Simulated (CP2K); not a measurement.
```xyz
6
Lattice="4.0903 0.0000 0.0000 0.0000 4.0222 0.0000 0.0000 0.0000 24.0223" Properties=species:S:1:pos:R:3 pbc="T T T"
Ti     0.0000     3.0167    10.0000
Al     2.0452     1.0056    10.0000
Ti     0.0000     1.0056    12.0111
Al     2.0452     3.0167    12.0111
Ti     0.0000     3.0167    14.0223
Al     2.0452     1.0056    14.0223
```

Computed with PBE, GPW, DZVP-MOLOPT-SR-GTH basis, GTH-PBE potentials (GTH_POTENTIALS) (CP2K 2026.2).

The set-up and first iterations of a CP2K log for a (110) slab of TiAl (cut from a parent of space group no. 123; 6 atoms in the cell):

```
 GLOBAL| Method name                                                        CP2K
 GLOBAL| Project name                                                       alti
 GLOBAL| Run type                                                   ENERGY_FORCE

 TOTAL NUMBERS AND MAXIMUM NUMBERS

  Total number of            - Atomic kinds:                                   2
                             - Atoms:                                          6
                             - Shell sets:                                     6
                             - Shells:                                        39
                             - Primitive Cartesian functions:                 30
                             - Cartesian basis functions:                    135
                             - Spherical basis functions:                    117

  Maximum angular momentum of- Orbital basis functions:                        3
   [... lines left out ...]
                        max_diis:                                              4
                        eps_scf:                                        1.00E-07
                        eps_diis:                                       1.00E-01
                        eps_eigval:                                     1.00E-05
                        level_shift [a.u.]:                             0.000000
                        added MOs                                         8    0
                        Mixing method:                            BROYDEN_MIXING
                                                charge density mixing in g-space
                        Smear method:                                   GAUSSIAN
                        Smearing width (sigma) [a.u.]:                  3.67E-03
                        Accuracy threshold:                             1.00E-10
                        No outer SCF

 Extrapolation method: initial_guess

 Number of electrons:                                                         45
 Number of occupied orbitals:                                                 23
 Number of molecular orbitals:                                                31

 Number of orbital functions:                                                117
 Number of independent orbital functions:                                    117
 SCF WAVEFUNCTION OPTIMIZATION

  Step     Update method      Time    Convergence         Total energy    Change
     1 NoMix/Diag. 0.20E+00      -     1.80066416      -181.6457691594 -1.82E+02
     2 Broy./Diag. 0.20E+00      -     0.56969025      -180.5519024310  1.09E+00
     3 Broy./Diag. 0.20E+00      -     0.29544366      -180.5950701369 -4.32E-02
     4 Broy./Diag. 0.20E+00      -     0.13472920      -181.2971189902 -7.02E-01
     5 Broy./Diag. 0.20E+00      -     0.22410877      -180.9480174170  3.49E-01
     6 Broy./Diag. 0.20E+00      -     0.13542570      -180.6999847180  2.48E-01
```

### Question
How does the run end?

### Answer
The run ended unconverged after 100 iterations. It gives no final result for the task that was set. The log goes on:

```
   [... 90 lines left out ...]
    97 Broy./Diag. 0.20E+00      -     0.02648170      -180.7589787997  5.63E-04
    98 Broy./Diag. 0.20E+00      -     0.02241166      -180.7598316069 -8.53E-04
    99 Broy./Diag. 0.20E+00      -     0.00662564      -180.7593531669  4.78E-04
   100 Broy./Diag. 0.20E+00      -     0.02090343      -180.7597442713 -3.91E-04
  Leaving inner SCF loop after reaching   100 steps.

  Total dipole moment perpendicular to
  the slab [electrons-Angstroem]:               0.0110558203

  Overlap energy of the core charge distribution:               0.00000000000000
  Self energy of the core charge distribution:               -337.62292447042051
  Core Hamiltonian energy:                                     84.94131918143721
  Hartree energy:                                              96.14604085690124
  Exchange-correlation energy:                                -24.22244797556930
  Smearing free energy correction:                             -0.00173274832386
  Fermi energy:                                                -0.02372337831829

  Total energy:                                              -180.75974427128307
  Total energy (extrapolated to sigma->0):                   -180.75887789712112

 *******************************************************************************
   [... lines left out ...]
 * /| |                                                                        *
 * / \                                                            qs_scf.F:702 *
 *******************************************************************************

 ===== Routine Calling Stack =====

            4 scf_env_do_scf
            3 qs_energies
            2 qs_forces
            1 CP2K
Abort(1) on node 0 (rank 0 in comm 0): application called MPI_Abort(MPI_COMM_WORLD, 1) - process 0
```

The starting cell has typed, rounded lattice constants, without a prior relaxation at this level. The slab is cut from that crystal, and its faces are unrelaxed. Its lattice was rescaled by up to half a per cent. Values carry the incompleteness of an atom-centred basis.

The run was DFT PBE, GPW, DZVP-MOLOPT-SR-GTH basis, GTH-PBE potentials (GTH_POTENTIALS). Main settings of its input:

```
key                                         value
-------------------------  ----------------------
CUTOFF                                     600 Ry
REL_CUTOFF                                  60 Ry
SMEAR/METHOD                             GAUSSIAN
SIGMA                                      0.1 eV
KPOINTS/SCHEME               MONKHORST-PACK 4 4 1
GAMMA_CENTERED                                  T
XC_FUNCTIONAL                                 PBE
Ti/BASIS_SET               DZVP-MOLOPT-SR-GTH-q12
Ti/POTENTIAL                          GTH-PBE-q12
Al/BASIS_SET                DZVP-MOLOPT-SR-GTH-q3
Al/POTENTIAL                           GTH-PBE-q3
SURFACE_DIPOLE_CORRECTION                       T
```
